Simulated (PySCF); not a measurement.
Gas-phase reaction: 3 InI + F2O → InI3 + F2 + In2O

Energies from PySCF (xtb for GFN2), thermal terms from the rigid-rotor harmonic-oscillator model, ideal gas at 1 bar. † marks an energy on the PBE0/def2-TZVP geometry and frequencies; other levels use their own. All species are closed-shell singlets. I, In: scalar-relativistic def2 core potential, no spin-orbit coupling. The harmonic model lacks anharmonicity and excited electronic states, which grow with temperature; levels with a mode under 35 cm⁻¹ are left out. Soft modes under 120 cm⁻¹ make the harmonic entropy rough for InI3, In2O.

```json
[
 {"level": "GFN2-xTB", "ΔE electronic, kJ": "-145", "ΔH°(298 K), kJ": "-145", "ΔS°(298 K), J/K": "-146", "ΔG°(1400 K), kJ": "43"},
 {"level": "HF/def2-TZVP†", "ΔE electronic, kJ": "-209", "ΔH°(298 K), kJ": "-206", "ΔS°(298 K), J/K": "-143", "ΔG°(1400 K), kJ": "-22"},
 {"level": "PBE/def2-SVP", "ΔE electronic, kJ": "-161", "ΔH°(298 K), kJ": "-158", "ΔS°(298 K), J/K": "-137", "ΔG°(1400 K), kJ": "19"},
 {"level": "PBE0/def2-TZVP", "ΔE electronic, kJ": "-196", "ΔH°(298 K), kJ": "-194", "ΔS°(298 K), J/K": "-143", "ΔG°(1400 K), kJ": "-9"},
 {"level": "r2SCAN/def2-TZVP†", "ΔE electronic, kJ": "-214", "ΔH°(298 K), kJ": "-211", "ΔS°(298 K), J/K": "-143", "ΔG°(1400 K), kJ": "-27"}
]
```
ΔH° is lowest at r2SCAN/def2-TZVP† and highest at GFN2-xTB. No reference value is set beside these.
